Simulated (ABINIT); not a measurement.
ABINIT 10.0.3, DFT, PBE, plane waves, JTH v2.0 PBE PAW: Li2ZrN2, atoms displaced (from the phase in space group 164, mp-3216) (Li2N2Zr), 5 atoms. Basis and mesh were picked for this test and aren't claimed converged.

- cell: 3.28, 3.28, 5.43 Å; 90, 90, 120°
- distance to the nearest atom: 2.05 to 2.18 Å
- task: scf
- ecut: 20 Ha
- pawecutdg: 40 Ha
- nband: 16
- k mesh (ngkpt): 6×6×4
- shiftk: 0×0×0
- nstep: 100
- tolvrs: 1e-09
- occopt: 7
- tsmear: 0.002 Ha
- diemac: 12
- prtwf: 0
- prtden: 0
- iscf: 17 (default)
- npulayit: 7 (default)
- diemix: 0.7 (default)
- dielng: 1.07748 (default)
- kptopt: 1 (default)
- k-points after symmetry: 76
- bands: 16
- symmetry operations: 1

One run each.

All on 2 ranks. Base settings, kept where nothing else is said: paral_kgb = 1, np_spkpt = 2, npband = 1, npfft = 1, bandpp = 16, wfoptalg = 114, nline = 4 (default), rmm_diis = 0 (default), nnsclo = 0 (default), istwfk = set by the k-point (default). The settings tried:
- rmm_diis = -1
- nline = 6
- wfoptalg = 111, nline = 6, istwfk = *1
- rmm_diis = 1
- nnsclo = 2
- the base settings
- paral_kgb = 0, wfoptalg = 10 (default), rmm_diis = 1
- wfoptalg = 111, nline = 8, istwfk = *1
- rmm_diis = 2
- nline = 1
- bandpp = 4
- nline = 8
- paral_kgb = 0, wfoptalg = 10 (default), nline = 2
- nline = 3
- paral_kgb = 0, wfoptalg = 10 (default)

Name the extremes by SCF iterations: fewest, most, and any that don't converge.

Fewest SCF iterations, with those close behind: the base settings (11); nline = 3 (11); nline = 8 (11); nline = 6 (11); nnsclo = 2 (11); bandpp = 4 (13). Most among those that reach the base run's result: rmm_diis = -1 (30); paral_kgb = 0, wfoptalg = 10 (default), nline = 2 (28); nline = 1 (27). All converged.

```
setting                                               SCF iterations        end
----------------------------------------------------  --------------  ---------
the base settings                                                 11  converged
nline = 3                                                         11  converged
nline = 8                                                         11  converged
nline = 6                                                         11  converged
nnsclo = 2                                                        11  converged
bandpp = 4                                                        13  converged
rmm_diis = 2                                                      15  converged
wfoptalg = 111, nline = 6, istwfk = *1                            15  converged
wfoptalg = 111, nline = 8, istwfk = *1                            15  converged
paral_kgb = 0, wfoptalg = 10 (default)                            15  converged
rmm_diis = 1                                                      21  converged
paral_kgb = 0, wfoptalg = 10 (default), rmm_diis = 1              22  converged
nline = 1                                                         27  converged
paral_kgb = 0, wfoptalg = 10 (default), nline = 2                 28  converged
rmm_diis = -1                                                     30  converged
```

An iteration's cost differs between solvers, so these counts don't give the time.
